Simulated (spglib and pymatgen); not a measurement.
Space group F-43m (No. 216); a = 7.226 Å, b = 7.226 Å, c = 7.226 Å, α = 90.00°, β = 90.00°, γ = 90.00°

| atom | site | symmetry | x | y | z |
|---|---|---|---|---|---|
| Na | 4c | -43m | 0.2500 | 0.2500 | 0.2500 |
| Ca | 4d | -43m | 0.7500 | 0.7500 | 0.7500 |
| H | 24f | 2.mm | 0.0000 | 0.0000 | 0.2326 |
| Ir | 4a | -43m | 0.0000 | 0.0000 | 0.0000 |

**Question.** List the spots of the zero-order Laue zone for the beam along [1 -1 0].

**Answer.** one of each Friedel pair, out to 0.78 1/Å (kinematic intensities, thin crystal, no double diffraction; above 0.5 % of the strongest):

```csv
hkl,g (1/Å),d (Å),I (%)
111,0.240,4.172,74
1 1 -1,0.240,4.172,74
002,0.277,3.613,4.1
220,0.391,2.555,100
113,0.459,2.179,31
1 1 -3,0.459,2.179,31
004,0.554,1.807,79
331,0.603,1.658,18
3 3 -1,0.603,1.658,18
224,0.678,1.475,37
2 2 -4,0.678,1.475,37
333,0.719,1.391,12
3 3 -3,0.719,1.391,12
115,0.719,1.391,16
1 1 -5,0.719,1.391,16
440,0.783,1.277,37
```

The structure is the DFT-relaxed one (GGA, GGA+U or r2SCAN) of Materials Project entry mp-1180133. (spglib and pymatgen; tolerance 0.01 Å.)
